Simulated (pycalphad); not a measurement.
All values are pycalphad results on the COST 507 light-alloy database (1999) (1 atm), not direct measurements. The data set is of 1999 and partly superseded. Phase fractions are per mole of atoms. Kinetics are ignored, which matters at the lower temperatures.

### Question
Give the equilibrium state of Al-1.78Mg-0.42Mn (at.%) at 127 °C.

### Answer
```
T = 400.00 K, P = 101325 Pa, N = 1 mol of atoms
G = -12341 J/mol, H = 2192 J/mol, S = 36.33 J/(mol K)  (SER reference)
chemical potentials (J/mol): Al -11769, Mg -19267, Mn -116339
phase             fraction      x(Al)      x(Mg)      x(Mn)
FCC_A1              0.9454     0.9812     0.0188   3.04e-08
AL12MN              0.0546     0.9231       none     0.0769
```

### Question
Give the equilibrium state of Al-1.78Mg-0.42Mn (at.%) at 327 °C.

### Answer
```
T = 600.00 K, P = 101325 Pa, N = 1 mol of atoms
G = -20758 J/mol, H = 7597 J/mol, S = 47.26 J/(mol K)  (SER reference)
chemical potentials (J/mol): Al -20079, Mg -35963, Mn -114480
phase             fraction      x(Al)      x(Mg)      x(Mn)
FCC_A1              0.9709     0.9816     0.0183   4.14e-05
AL6MN               0.0291     0.8571       none     0.1429
```

Database names, with the compositions (at.%) that they take in these runs: AL6MN: Al 86 Mn 14; AL12MN: Al 92 Mn 8. FCC_A1 is fcc. An entry "none" or "no" means that the model of the phase leaves that element out.
